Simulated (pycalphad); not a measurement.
Source of the numbers: pycalphad with the COST 507 light-alloy database (1999); pressure 1 atm. The data set is of 1999 and partly superseded. Amounts are mole fractions of atoms.

### Question
Give the equilibrium state of Sn-3Zn (at.%) at 390 K.

### Answer
```
T = 390.00 K, P = 101325 Pa, N = 1 mol of atoms
G = -20213 J/mol, H = 2578 J/mol, S = 58.44 J/(mol K)  (SER reference)
chemical potentials (J/mol): Sn -20325, Zn -16566
phase             fraction      x(Sn)      x(Zn)
BCT_A5              0.9734     0.9965     0.0035
HCP_ZN              0.0266   6.46e-05     0.9999
```

### Question
Give the equilibrium state of Sn-3Zn (at.%) at 490 K.

### Answer
LIQUID, fraction 0.511, with 5.6 Zn at.%; BCT_A5, fraction 0.489, with 0.26 Zn at.%.

HCP_ZN is hcp (Zn); BCT_A5 is bct (Sn).
